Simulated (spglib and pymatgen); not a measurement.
## Sr₂CuGe₂O₇ in P-42₁m

Space group P-42₁m (No. 113); a = b = 8.3851 Å, c = 5.2806 Å, α = β = γ = 90.00°

| atom | site | symmetry | x | y | z |
|---|---|---|---|---|---|
| Sr | 4e | ..m | 0.1653 | 0.3347 | 0.0109 |
| Cu | 2b | -4.. | 0.5000 | 0.5000 | 0.5000 |
| Ge | 4e | ..m | 0.3593 | 0.1407 | 0.4675 |
| O | 8f | 1 | 0.1806 | 0.0864 | 0.3124 |
| O | 4e | ..m | 0.1345 | 0.6345 | 0.2031 |
| O | 2c | 2.mm | 0.5000 | 0.0000 | 0.3256 |

All Ge atoms are moved by 0.15 Å along [100], the rest is kept.

Task: Give the symmetry of the changed crystal and its independent sites.

Result: Monoclinic, point group 2 (order 2, from 8), Pearson symbol mP24. (No energy is implied.) Sites in one of the equivalent settings:

Space group P2₁ (No. 4); a = 5.2806 Å, b = c = 8.3851 Å, α = β = γ = 90.00°

| atom | site | symmetry | x | y | z |
|---|---|---|---|---|---|
| Sr | 2a | 1 | 0.0109 | 0.1653 | 0.0847 |
| Sr | 2a | 1 | 0.0109 | 0.8347 | 0.4153 |
| Cu | 2a | 1 | 0.5000 | 0.5000 | 0.2500 |
| Ge | 2a | 1 | 0.5325 | 0.8772 | 0.1093 |
| Ge | 2a | 1 | 0.5325 | 0.1586 | 0.3907 |
| O | 2a | 1 | 0.3124 | 0.1806 | 0.8364 |
| O | 2a | 1 | 0.3124 | 0.4136 | 0.0694 |
| O | 2a | 1 | 0.6876 | 0.3194 | 0.3364 |
| O | 2a | 1 | 0.3124 | 0.5864 | 0.4306 |
| O | 2a | 1 | 0.2031 | 0.8655 | 0.1155 |
| O | 2a | 1 | 0.2031 | 0.1345 | 0.3845 |
| O | 2a | 1 | 0.6744 | 0.0000 | 0.2500 |

The structure is the DFT-relaxed one (GGA, GGA+U or r2SCAN) of Materials Project entry mp-17265. (spglib and pymatgen; tolerance 0.01 Å.)
